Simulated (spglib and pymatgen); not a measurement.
Space group Pnma (No. 62); a = 11.7306 Å, b = 3.6538 Å, c = 10.2762 Å, α = β = γ = 90.00°

```
atom  site  symmetry       x       y       z
----  ----  --------  ------  ------  ------
Tb      4c       .m.  0.2032  0.2500  0.9168
Co      4c       .m.  0.0105  0.7500  0.2847
Co      4c       .m.  0.4880  0.2500  0.4063
Co      4c       .m.  0.1759  0.2500  0.2207
Co      4c       .m.  0.1976  0.2500  0.6176
Co      4c       .m.  0.4324  0.2500  0.0330
P       4c       .m.  0.1119  0.2500  0.4186
P       4c       .m.  0.3697  0.2500  0.2288
P       4c       .m.  0.1085  0.7500  0.1021
```

Question: List all atoms of the conventional cell.

Answer: 36 atoms, in fractional coordinates:

| atom | x | y | z |
|---|---|---|---|
| Tb | 0.2032 | 0.2500 | 0.9168 |
| Tb | 0.2968 | 0.7500 | 0.4168 |
| Tb | 0.7032 | 0.2500 | 0.5832 |
| Tb | 0.7968 | 0.7500 | 0.0832 |
| Co | 0.0105 | 0.7500 | 0.2847 |
| Co | 0.4895 | 0.2500 | 0.7847 |
| Co | 0.5105 | 0.7500 | 0.2153 |
| Co | 0.9895 | 0.2500 | 0.7153 |
| Co | 0.0120 | 0.7500 | 0.9063 |
| Co | 0.4880 | 0.2500 | 0.4063 |
| Co | 0.5120 | 0.7500 | 0.5937 |
| Co | 0.9880 | 0.2500 | 0.0937 |
| Co | 0.1759 | 0.2500 | 0.2207 |
| Co | 0.3241 | 0.7500 | 0.7207 |
| Co | 0.6759 | 0.2500 | 0.2793 |
| Co | 0.8241 | 0.7500 | 0.7793 |
| Co | 0.1976 | 0.2500 | 0.6176 |
| Co | 0.3024 | 0.7500 | 0.1176 |
| Co | 0.6976 | 0.2500 | 0.8824 |
| Co | 0.8024 | 0.7500 | 0.3824 |
| Co | 0.0676 | 0.7500 | 0.5330 |
| Co | 0.4324 | 0.2500 | 0.0330 |
| Co | 0.5676 | 0.7500 | 0.9670 |
| Co | 0.9324 | 0.2500 | 0.4670 |
| P | 0.1119 | 0.2500 | 0.4186 |
| P | 0.3881 | 0.7500 | 0.9186 |
| P | 0.6119 | 0.2500 | 0.0814 |
| P | 0.8881 | 0.7500 | 0.5814 |
| P | 0.1303 | 0.7500 | 0.7288 |
| P | 0.3697 | 0.2500 | 0.2288 |
| P | 0.6303 | 0.7500 | 0.7712 |
| P | 0.8697 | 0.2500 | 0.2712 |
| P | 0.1085 | 0.7500 | 0.1021 |
| P | 0.3915 | 0.2500 | 0.6021 |
| P | 0.6085 | 0.7500 | 0.3979 |
| P | 0.8915 | 0.2500 | 0.8979 |

Structure: Materials Project mp-1196894, relaxed with DFT. Worked out with spglib and pymatgen to 0.01 Å.
